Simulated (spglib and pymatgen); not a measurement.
Film: LaScSb, I4/mmm (No. 139), a = b = 4.5551 Å, c = 16.7454 Å, α = β = γ = 90.00°.

Substrate: Pt, Fm-3m (No. 225), a = b = c = 3.9432 Å, α = β = γ = 90.00°; face (111).

Problem. Find a small coincidence cell for low-index faces of LaScSb on Pt (111), and its misfit.

Solution. This is not unique; one that fits is lattice matching after Zur and McGill, cells up to 250 Å², about 3 % in length and 1 % in angle, strain as put on the film; geometry alone, chemistry at the interface ignored.

```tsv
film face	film meshes	substrate meshes	area (Å²)	side 1 (Å)	side 2 (Å)	angle (°)	strain 1 (%)	strain 2 (%)
(001)	none	–	–	–	–	–	–	–
(100)	none	–	–	–	–	–	–	–
(110)	3	24	161.6	12.78	12.78	81.8	-0.1	-0.1
(101)	6	35	235.6	13.94	18.28	67.6	-2.6	+1.9
```

Pt: Coordinates from mp-126 of the Materials Project (computed, not measured).

Coordinates from mp-1076970 of the Materials Project (computed, not measured). Analysis: spglib and pymatgen, 0.01 Å.
